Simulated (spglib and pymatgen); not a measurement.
**MnCu₄Sn in F-43m**

Space group F-43m (No. 216); a = 6.993 Å, b = 6.993 Å, c = 6.993 Å, α = 90.00°, β = 90.00°, γ = 90.00°

| atom | site | symmetry | x | y | z |
|---|---|---|---|---|---|
| Mn | 4d | -43m | 0.7500 | 0.7500 | 0.7500 |
| Cu | 16e | .3m | 0.3755 | 0.3755 | 0.3755 |
| Sn | 4a | -43m | 0.0000 | 0.0000 | 0.0000 |

Task: Decompose the zone-centre vibrations into irreducible representations and say which are IR or Raman active.

Result: Point group -43m, 6 atoms in the primitive cell, 18 modes. Γ = A1 + E + T1 + 4T2. Acoustic: T2. IR active: 3T2. Raman active: A1 + E + 3T2. Silent: T1. (Labels as in phonopy's character tables, standard setting.)

Task: Which tensor components does the point group allow?

Result: 
| Quantity | Value |
|---|---|
| Point group | -43m |
| Centre of inversion | no |
| Chiral (Sohncke) group | no |
| Spontaneous polarisation | forbidden |
| Dielectric tensor | 1 independent; non-zero ε11, ε22, ε33 |
| Piezoelectric tensor | 1 independent; non-zero d14, d25, d36 |
| Elastic tensor | 3 independent; non-zero C11, C12, C13, C22, C23, C33, C44, C55, C66 |

(Cartesian frame: a along x, b in the xy plane; Voigt indices.)

Structure: Materials Project mp-1072398, relaxed with DFT. Analysis: spglib and pymatgen, 0.01 Å.
